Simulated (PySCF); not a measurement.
Gas-phase reaction: SiH₂ + SiH₄ + 4 SiF₃ ⇌ 6 SiHF₂

Method: PySCF energies plus ideal-gas RRHO corrections (1 bar). † marks an energy on the PBE0/def2-TZVP geometry and frequencies. MP2 freezes the core. Open shells (unrestricted): SiF₃ (multiplicity 2), SiHF₂ (multiplicity 2); the rest are closed-shell singlets. SiHF₂: computed as isolated molecules; such fragments, hydroxides, amides, oligomers or adducts are transient or little studied in the gas. MP2 isn't extrapolated to the basis-set limit.

```csv
level,"ΔH°(298 K), kJ"
BLYP/def2-TZVP†,119
HF/def2-TZVP†,…
MP2/def2-TZVPP†,149
PBE/def2-TZVP†,…
PBE0/def2-SVP†,123
r2SCAN/def2-TZVP†,116
LDA/def2-TZVP†,…
ωB97M-V/def2-TZVP†,…
```

Task: Fill in the missing entries.

Result: 
- HF/def2-TZVP†, ΔH°(298 K), kJ: 94
- PBE/def2-TZVP†, ΔH°(298 K), kJ: 115
- LDA/def2-TZVP†, ΔH°(298 K), kJ: 137
- ωB97M-V/def2-TZVP†, ΔH°(298 K), kJ: 159
